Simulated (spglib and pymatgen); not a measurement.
# Rb$_{2}$NaSmCl$_{6}$ in Fm-3m

Space group Fm-3m (No. 225); a = 10.912 Å, b = 10.912 Å, c = 10.912 Å, α = 90.00°, β = 90.00°, γ = 90.00°

```
atom  site  symmetry       x       y       z
----  ----  --------  ------  ------  ------
Rb      8c      -43m  0.2500  0.2500  0.2500
Na      4b      m-3m  0.5000  0.5000  0.5000
Sm      4a      m-3m  0.0000  0.0000  0.0000
Cl     24e      4m.m  0.0000  0.0000  0.2467
```

Task: List all atoms of the conventional cell.

Result: 40 atoms, in fractional coordinates:

| atom | x | y | z |
|---|---|---|---|
| Rb | 0.2500 | 0.2500 | 0.2500 |
| Rb | 0.2500 | 0.2500 | 0.7500 |
| Rb | 0.2500 | 0.7500 | 0.2500 |
| Rb | 0.2500 | 0.7500 | 0.7500 |
| Rb | 0.7500 | 0.2500 | 0.2500 |
| Rb | 0.7500 | 0.2500 | 0.7500 |
| Rb | 0.7500 | 0.7500 | 0.2500 |
| Rb | 0.7500 | 0.7500 | 0.7500 |
| Na | 0.0000 | 0.0000 | 0.5000 |
| Na | 0.0000 | 0.5000 | 0.0000 |
| Na | 0.5000 | 0.0000 | 0.0000 |
| Na | 0.5000 | 0.5000 | 0.5000 |
| Sm | 0.0000 | 0.0000 | 0.0000 |
| Sm | 0.0000 | 0.5000 | 0.5000 |
| Sm | 0.5000 | 0.0000 | 0.5000 |
| Sm | 0.5000 | 0.5000 | 0.0000 |
| Cl | 0.0000 | 0.0000 | 0.2467 |
| Cl | 0.0000 | 0.0000 | 0.7533 |
| Cl | 0.0000 | 0.2467 | 0.0000 |
| Cl | 0.0000 | 0.2533 | 0.5000 |
| Cl | 0.0000 | 0.5000 | 0.2533 |
| Cl | 0.0000 | 0.5000 | 0.7467 |
| Cl | 0.0000 | 0.7467 | 0.5000 |
| Cl | 0.0000 | 0.7533 | 0.0000 |
| Cl | 0.2467 | 0.0000 | 0.0000 |
| Cl | 0.2467 | 0.5000 | 0.5000 |
| Cl | 0.2533 | 0.0000 | 0.5000 |
| Cl | 0.2533 | 0.5000 | 0.0000 |
| Cl | 0.5000 | 0.0000 | 0.2533 |
| Cl | 0.5000 | 0.0000 | 0.7467 |
| Cl | 0.5000 | 0.2467 | 0.5000 |
| Cl | 0.5000 | 0.2533 | 0.0000 |
| Cl | 0.5000 | 0.5000 | 0.2467 |
| Cl | 0.5000 | 0.5000 | 0.7533 |
| Cl | 0.5000 | 0.7467 | 0.0000 |
| Cl | 0.5000 | 0.7533 | 0.5000 |
| Cl | 0.7467 | 0.0000 | 0.5000 |
| Cl | 0.7467 | 0.5000 | 0.0000 |
| Cl | 0.7533 | 0.0000 | 0.0000 |
| Cl | 0.7533 | 0.5000 | 0.5000 |

The structure is the DFT-relaxed one (GGA, GGA+U or r2SCAN) of Materials Project entry mp-1114014. Analysis: spglib and pymatgen, 0.01 Å.
